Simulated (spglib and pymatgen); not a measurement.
Space group Fm-3m (No. 225); a = 9.030 Å, b = 9.030 Å, c = 9.030 Å, α = 90.00°, β = 90.00°, γ = 90.00°

| atom | site | symmetry | x | y | z |
|---|---|---|---|---|---|
| K | 8c | -43m | 0.2500 | 0.2500 | 0.2500 |
| K | 4b | m-3m | 0.5000 | 0.5000 | 0.5000 |
| W | 4a | m-3m | 0.0000 | 0.0000 | 0.0000 |
| F | 24e | 4m.m | 0.0000 | 0.0000 | 0.2281 |

Q: Generate every atomic position in the conventional cell.

A: 40 atoms, in fractional coordinates:

| atom | x | y | z |
|---|---|---|---|
| K | 0.2500 | 0.2500 | 0.2500 |
| K | 0.2500 | 0.2500 | 0.7500 |
| K | 0.2500 | 0.7500 | 0.2500 |
| K | 0.2500 | 0.7500 | 0.7500 |
| K | 0.7500 | 0.2500 | 0.2500 |
| K | 0.7500 | 0.2500 | 0.7500 |
| K | 0.7500 | 0.7500 | 0.2500 |
| K | 0.7500 | 0.7500 | 0.7500 |
| K | 0.0000 | 0.0000 | 0.5000 |
| K | 0.0000 | 0.5000 | 0.0000 |
| K | 0.5000 | 0.0000 | 0.0000 |
| K | 0.5000 | 0.5000 | 0.5000 |
| W | 0.0000 | 0.0000 | 0.0000 |
| W | 0.0000 | 0.5000 | 0.5000 |
| W | 0.5000 | 0.0000 | 0.5000 |
| W | 0.5000 | 0.5000 | 0.0000 |
| F | 0.0000 | 0.0000 | 0.2281 |
| F | 0.0000 | 0.0000 | 0.7719 |
| F | 0.0000 | 0.2281 | 0.0000 |
| F | 0.0000 | 0.2719 | 0.5000 |
| F | 0.0000 | 0.5000 | 0.2719 |
| F | 0.0000 | 0.5000 | 0.7281 |
| F | 0.0000 | 0.7281 | 0.5000 |
| F | 0.0000 | 0.7719 | 0.0000 |
| F | 0.2281 | 0.0000 | 0.0000 |
| F | 0.2281 | 0.5000 | 0.5000 |
| F | 0.2719 | 0.0000 | 0.5000 |
| F | 0.2719 | 0.5000 | 0.0000 |
| F | 0.5000 | 0.0000 | 0.2719 |
| F | 0.5000 | 0.0000 | 0.7281 |
| F | 0.5000 | 0.2281 | 0.5000 |
| F | 0.5000 | 0.2719 | 0.0000 |
| F | 0.5000 | 0.5000 | 0.2281 |
| F | 0.5000 | 0.5000 | 0.7719 |
| F | 0.5000 | 0.7281 | 0.0000 |
| F | 0.5000 | 0.7719 | 0.5000 |
| F | 0.7281 | 0.0000 | 0.5000 |
| F | 0.7281 | 0.5000 | 0.0000 |
| F | 0.7719 | 0.0000 | 0.0000 |
| F | 0.7719 | 0.5000 | 0.5000 |

Structure: Materials Project mp-555403, relaxed with DFT. Analysis: spglib and pymatgen, 0.01 Å.
